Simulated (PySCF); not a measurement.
Gas-phase reaction: Si3O3 + 2 SiCl3 = 3 SiOCl2 + 2 Si

Method: PySCF energies plus ideal-gas RRHO corrections (1 bar). † marks an energy on the PBE0/def2-TZVP geometry and frequencies; other levels use their own. MP2 and CCSD(T) freeze the core. 6-31G* has spherical d functions here. Open shells (unrestricted): SiCl3 (multiplicity 2), Si (multiplicity 3, electronic degeneracy 9); the rest are closed-shell singlets. Spin-orbit splitting is ignored; it lowers the true energy and changes the entropy of Si. B3LYP is the form with VWN-RPA correlation. Si3O3, SiOCl2: computed as isolated molecules; such fragments, hydroxides, amides, oligomers or adducts are transient or little studied in the gas. MP2 isn't extrapolated to the basis-set limit; its ΔH°(298 K) is 856.6 kJ in def2-SVP and 892.6 kJ in def2-TZVPP. CCSD(T) isn't extrapolated to the basis-set limit; its ΔH°(298 K) is 874.4 kJ in def2-SVP and 905.7 kJ in def2-TZVPP. The harmonic model lacks anharmonicity and excited electronic states, which grow with temperature; levels with a mode under 35 cm⁻¹ are left out. Soft modes under 120 cm⁻¹ make the harmonic entropy rough for Si3O3.

| level | ΔE electronic, kJ | ΔH°(298 K), kJ | ΔS°(298 K), J/K | ΔG°(2500 K), kJ |
|---|---|---|---|---|
| B3LYP/6-31G* | 920 | 919 | 273 | 262 |
| B3LYP/def2-TZVP† | 923 | 922 | 272 | 266 |
| CCSD(T)/def2-TZVPP† | 907 | 906 | 272 | 250 |
| M06-2X/def2-TZVP† | 1028 | 1027 | 272 | 371 |
| MP2/def2-SVP† | 858 | 857 | 272 | 201 |
| PBE/def2-TZVP† | 908 | 907 | 272 | 251 |
| PBE0/def2-QZVP† | 943 | 942 | 272 | 286 |
| PBE0/def2-TZVP | 941 | 940 | 272 | 284 |
| ωB97M-V/def2-TZVP† | 982 | 981 | 272 | 325 |
ΔH° is lowest at MP2/def2-SVP† and highest at M06-2X/def2-TZVP†. No reference value is set beside these.
